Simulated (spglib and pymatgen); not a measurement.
```cif
data_S8V6
_chemical_formula_sum 'V6 S8'
_space_group_name_H-M_alt 'P63/m'
_space_group_IT_number 176
_space_group_name_Hall '-P 6c'
_cell_length_a 9.07815
_cell_length_b 9.07815
_cell_length_c 3.24582
_cell_angle_alpha 90.000
_cell_angle_beta 90.000
_cell_angle_gamma 120.000
loop_
_atom_site_label
_atom_site_type_symbol
_atom_site_symmetry_multiplicity
_atom_site_Wyckoff_symbol
_atom_site_fract_x
_atom_site_fract_y
_atom_site_fract_z
_atom_site_occupancy
V1 V 6 h 0.48866 0.11630 0.25000 1
S1 S 2 c 0.33333 0.66667 0.25000 1
S2 S 6 h 0.34619 0.29452 0.25000 1
```

**Question.** List the strongest reflections for neutron radiation (λ = 1.5401 Å).

**Answer.** Simulated powder pattern, neutron, λ = 1.5401 Å (kinematic, ideal powder, no thermal factors, coherent scattering alone; the 30 strongest lines at most, above 1 %, up to 2θ = 90°):

| 2θ (°) | I/Imax (%) | hkl |
|---|---|---|
| 22.59 | 19 | (2 0 -2 0) |
| 30.04 | 35 | (2 1 -3 0)+(1 2 -3 0) |
| 33.91 | 100 | (1 1 -2 1) |
| 34.18 | 89 | (3 0 -3 0) |
| 35.84 | 49 | (2 0 -2 1) |
| 41.14 | 13 | (1 2 -3 1)+(2 1 -3 1) |
| 41.36 | 15 | (3 1 -4 0)+(1 3 -4 0) |
| 48.91 | 21 | (2 2 -4 1) |
| 50.36 | 7.9 | (3 1 -4 1)+(1 3 -4 1) |
| 50.55 | 12 | (2 3 -5 0)+(3 2 -5 0) |
| 56.65 | 14 | (0002) |
| 58.47 | 62 | (2 3 -5 1)+(3 2 -5 1) |
| 61.02 | 15 | (4 1 -5 1)+(1 4 -5 1) |
| 61.19 | 13 | (3 3 -6 0) |
| 62.43 | 20 | (4 2 -6 0)+(2 4 -6 0) |
| 65.45 | 18 | (2 1 -3 2)+(1 2 -3 2) |
| 65.94 | 54 | (5 0 -5 1) |
| 67.85 | 57 | (3 0 -3 2) |
| 69.50 | 10 | (4 2 -6 1)+(2 4 -6 1) |
| 72.52 | 12 | (3 1 -4 2)+(1 3 -4 2) |
| 72.98 | 14 | (5 1 -6 1)+(1 5 -6 1) |
| 73.14 | 9.6 | (3 4 -7 0)+(4 3 -7 0) |
| 79.33 | 13 | (2 3 -5 2)+(3 2 -5 2) |
| 79.78 | 8.3 | (3 4 -7 1)+(4 3 -7 1) |
| 79.92 | 15 | (6 1 -7 0)+(1 6 -7 0) |
| 85.98 | 8.4 | (5 0 -5 2) |
| 86.42 | 12 | (6 1 -7 1)+(1 6 -7 1) |
| 86.57 | 11 | (5 3 -8 0)+(3 5 -8 0) |
| 88.19 | 17 | (3 3 -6 2) |
| 89.28 | 26 | (4 2 -6 2)+(2 4 -6 2) |

Coordinates from mp-799 of the Materials Project (computed, not measured). By spglib and pymatgen, symprec 0.01 Å.
